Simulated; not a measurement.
A thermal frame of Ta (bcc), cell Ta54, started from the crystal [in the run: it stayed crystalline; mean temperature 1651 K (target 1640 K); density 15.78 g/cm³, volume +6 % from the start crystal's; mean pressure -0.6 GPa against a target of 0], from MD with PBE at 1640 K. All values below come from PBE (plane waves, PAW).

```json
{
 "plane_wave_cutoff": "420 eV",
 "k-points": "one point, (1/4, 1/4, 1/4)",
 "Fermi-Dirac width": "0.141 eV",
 "spin": "not polarised; no spin-orbit coupling"
}
```

A check of the k-sampling: on the last frame of the same run a denser mesh moved the PBE forces by 0.070 eV/Å rms, the static pressure by 0.23 GPa and the free energy by 3 meV/atom.

```
CELL_PARAMETERS angstrom
     10.09312     0.00000     0.00000
      0.00000    10.09312     0.00000
      0.00000     0.00000    10.09312
ATOMIC_POSITIONS crystal
  Ta 0.98270 0.00631 0.96837
  Ta 0.14073 0.18726 0.12079
  Ta 0.99772 0.02808 0.29665
  Ta 0.15596 0.17722 0.43897
  Ta 0.97975 0.01500 0.64616
  Ta 0.15065 0.16694 0.82325
  Ta 0.95565 0.34647 0.97375
  Ta 0.13414 0.49740 0.13686
  Ta 0.97462 0.33302 0.27138
  Ta 0.13994 0.51860 0.47756
  Ta 0.96336 0.32134 0.62662
  Ta 0.10912 0.49238 0.78755
  Ta 0.96930 0.66326 0.95950
  Ta 0.15781 0.83891 0.12717
  Ta 0.97422 0.65901 0.31043
  Ta 0.12852 0.81716 0.48010
  Ta 0.95363 0.66219 0.63302
  Ta 0.15474 0.84150 0.82442
  Ta 0.32550 0.02812 0.96467
  Ta 0.47689 0.16686 0.13463
  Ta 0.32955 0.99291 0.30559
  Ta 0.49133 0.19677 0.47115
  Ta 0.31800 0.02167 0.59676
  Ta 0.46861 0.16210 0.75949
  Ta 0.33167 0.33042 0.94679
  Ta 0.46899 0.51078 0.12213
  Ta 0.30855 0.33248 0.29224
  Ta 0.48615 0.51578 0.44613
  Ta 0.28945 0.32028 0.60984
  Ta 0.45458 0.50935 0.80678
  Ta 0.29490 0.67292 0.99397
  Ta 0.48634 0.83039 0.14228
  Ta 0.30522 0.66552 0.30121
  Ta 0.45796 0.84003 0.46335
  Ta 0.31350 0.68890 0.64786
  Ta 0.44939 0.84337 0.80903
  Ta 0.64037 0.96753 0.97254
  Ta 0.79963 0.15771 0.11907
  Ta 0.66603 0.00210 0.27354
  Ta 0.80600 0.17203 0.46243
  Ta 0.63063 0.00211 0.63866
  Ta 0.81641 0.16504 0.79954
  Ta 0.62309 0.34942 0.94533
  Ta 0.79620 0.49883 0.13646
  Ta 0.65970 0.33310 0.31365
  Ta 0.78879 0.49561 0.47280
  Ta 0.65222 0.32769 0.64838
  Ta 0.82080 0.50074 0.80748
  Ta 0.64508 0.66920 0.96585
  Ta 0.82277 0.83530 0.14214
  Ta 0.61116 0.68195 0.30513
  Ta 0.79316 0.85047 0.49571
  Ta 0.61355 0.68539 0.63881
  Ta 0.79722 0.83604 0.78191
```

Problem. Give the forces on all atoms (eV/Å), the static pressure (no kinetic part).

Solution. 
| atom | Fx Fy Fz |
|---|---|
| Ta1 | -0.417 -0.685 -0.164 |
| Ta2 | 1.266 -1.137 -0.026 |
| Ta3 | -1.438 -2.137 -0.234 |
| Ta4 | -1.311 -0.431 1.043 |
| Ta5 | 0.214 -0.768 -0.757 |
| Ta6 | -1.223 0.637 -2.356 |
| Ta7 | 1.016 -1.316 -0.462 |
| Ta8 | 0.367 0.775 -0.470 |
| Ta9 | -0.843 0.296 2.577 |
| Ta10 | -0.406 -1.033 -0.783 |
| Ta11 | 1.006 0.974 0.079 |
| Ta12 | 2.029 0.358 0.452 |
| Ta13 | 0.423 0.746 1.440 |
| Ta14 | -1.991 0.753 1.468 |
| Ta15 | -0.385 0.424 -0.281 |
| Ta16 | 0.662 1.484 -0.599 |
| Ta17 | 0.645 0.657 0.044 |
| Ta18 | -0.930 0.320 -1.148 |
| Ta19 | -0.601 -2.050 0.950 |
| Ta20 | 1.210 0.627 -0.004 |
| Ta21 | -1.670 1.833 -1.170 |
| Ta22 | -0.497 -1.675 -1.756 |
| Ta23 | -1.713 -1.438 1.532 |
| Ta24 | 0.193 1.169 2.900 |
| Ta25 | -1.952 0.176 1.364 |
| Ta26 | 0.383 -0.705 1.122 |
| Ta27 | 0.782 1.521 -0.306 |
| Ta28 | -1.611 -1.683 2.394 |
| Ta29 | 0.552 1.815 1.532 |
| Ta30 | 0.992 0.517 -1.091 |
| Ta31 | 0.770 -0.974 -2.646 |
| Ta32 | -1.521 0.494 -1.148 |
| Ta33 | -0.351 0.690 -0.196 |
| Ta34 | 1.982 -0.661 0.867 |
| Ta35 | -1.742 -1.602 -1.143 |
| Ta36 | 1.561 0.156 -0.262 |
| Ta37 | 0.397 2.152 -0.734 |
| Ta38 | 1.292 1.427 -0.275 |
| Ta39 | -1.941 -0.226 2.527 |
| Ta40 | 0.956 -0.914 0.407 |
| Ta41 | 0.850 0.262 -0.837 |
| Ta42 | -0.963 -0.337 0.741 |
| Ta43 | 0.937 -0.817 0.833 |
| Ta44 | 0.153 0.895 -0.114 |
| Ta45 | -1.544 0.249 -2.546 |
| Ta46 | 0.834 0.876 -0.188 |
| Ta47 | -0.069 1.315 -0.763 |
| Ta48 | -2.260 0.063 -1.177 |
| Ta49 | -0.444 0.036 0.225 |
| Ta50 | 0.091 -0.632 -0.497 |
| Ta51 | 3.663 -0.646 -0.160 |
| Ta52 | 1.205 -0.499 -1.935 |
| Ta53 | 0.411 -1.254 -0.048 |
| Ta54 | 0.979 -0.078 1.778 |
- static pressure (no kinetic part): -1.41 GPa
